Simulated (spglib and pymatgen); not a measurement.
K₂TeH₆SeO₁₀: one structure

Space group C2/c (No. 15); a = 11.7524 Å, b = 6.5322 Å, c = 14.1030 Å, α = γ = 90.00°, β = 106.84°

```
atom  site  symmetry       x       y       z
----  ----  --------  ------  ------  ------
K       8f         1  0.3500  0.2148  0.3556
Te      4c        -1  0.2500  0.2500  0.0000
H       8f         1  0.0970  0.0222  0.4330
H       8f         1  0.1589  0.2163  0.1364
H       8f         1  0.3922  0.0127  0.1090
Se      4e         2  0.0000  0.2208  0.2500
O       8f         1  0.4024  0.1136  0.0576
O       8f         1  0.2304  0.2935  0.1328
O       8f         1  0.1700  0.0147  0.4914
O       8f         1  0.1192  0.3671  0.2990
O       8f         1  0.0310  0.0766  0.1616
```

Primitive lattice vectors (Å):
```
 5.8762  -3.2661   0.0000
 5.8762   3.2661   0.0000
-4.0847   0.0000  13.4985
```

Task: Give the reciprocal lattice vectors (with 2π) and the volume of the Brillouin zone.

Result: rows in 1/Å:
```
 0.5346  -0.9619   0.1618
 0.5346   0.9619   0.1618
 0.0000   0.0000   0.4655
```

Zone volume 0.4787 Å⁻³.

Task: How many irreducible k-points remain of a Γ-centred 6×6×4 mesh, with time reversal?

Result: 47 of 144.

Coordinates from mp-723043 of the Materials Project (computed, not measured). By spglib and pymatgen, symprec 0.01 Å.
